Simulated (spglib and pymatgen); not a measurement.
An unreduced description of a crystal follows.

```xyz
8
Lattice="2.1375 2.5223 6.2513 0.4313 10.9022 -4.5463 -2.9165 5.4274 -5.1925" Properties=species:S:1:pos:R:3 pbc="T T T"
Cd     0.1726    11.6168    -3.9866
Cd     0.1679     5.8410     2.3453
Cd     1.8522     8.6450     2.3730
Cd     1.0997    12.7108    -1.2752
Cd    -0.5846     9.9068    -1.3029
Cd    -1.0424     4.4128    -1.1946
Ho     0.6127     7.0680    -0.5668
Ho    -1.4825     8.9615    -4.6144
```

Q: Find the space group, the conventional cell and the occupied Wyckoff positions.

A: Orthorhombic, point group mmm, Pearson symbol oS16; the primitive cell holds 8 atoms. Sites, in one of the equivalent choices of origin:

Space group Cmcm (No. 63); a = 7.0718 Å, b = 10.7882 Å, c = 4.8297 Å, α = β = γ = 90.00°

| atom | site | symmetry | x | y | z |
|---|---|---|---|---|---|
| Ho | 4c | m2m | 0.0000 | 0.6362 | 0.2500 |
| Cd | 4c | m2m | 0.0000 | 0.1737 | 0.2500 |
| Cd | 8g | ..m | 0.2831 | 0.4059 | 0.2500 |

The structure is the DFT-relaxed one (GGA, GGA+U or r2SCAN) of Materials Project entry mp-11302. Analysis: spglib and pymatgen, 0.01 Å.
